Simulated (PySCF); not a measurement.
Gas-phase reaction: Ga(OH)3 + O2 → GaOH + 2 HO2

Method: PySCF energies (xtb for GFN2) plus ideal-gas RRHO corrections (1 bar). † marks an energy on the PBE0/def2-TZVP geometry and frequencies; other levels use their own. 6-31G* has spherical d functions here. Open shells (unrestricted): O2 (multiplicity 3), HO2 (multiplicity 2); the rest are closed-shell singlets. GFN2 has no spin-polarisation term. B3LYP is the form with VWN-RPA correlation. Ga: all electrons, no relativistic terms. Ga(OH)3, GaOH: computed as isolated molecules; such fragments, hydroxides, amides, oligomers or adducts are transient or little studied in the gas. The harmonic model lacks anharmonicity and excited electronic states, which grow with temperature; levels with a mode under 35 cm⁻¹ are left out. Warning, point group unlike the PBE0 one: GaOH (GFN2-xTB).

ΔH° and ΔS° at 298 K: B3LYP/6-31G* 526 kJ, 182 J/K; BLYP/def2-TZVP† 525 kJ, 183 J/K; GFN2-xTB 408 kJ, 160 J/K.

With the heat capacities included, give log10 K (1 bar) at 500, 600, 1000, 1400, 2000 K from B3LYP/6-31G*, BLYP/def2-TZVP†, GFN2-xTB.


```csv
T (K),B3LYP/6-31G*,BLYP/def2-TZVP†,GFN2-xTB
500,-45.5,-45.4,-34.4
600,-36.4,-36.3,-27.4
1000,-18.4,-18.3,-13.5
1400,-10.9,-10.8,-7.7
2000,-5.3,-5.2,-3.4
```
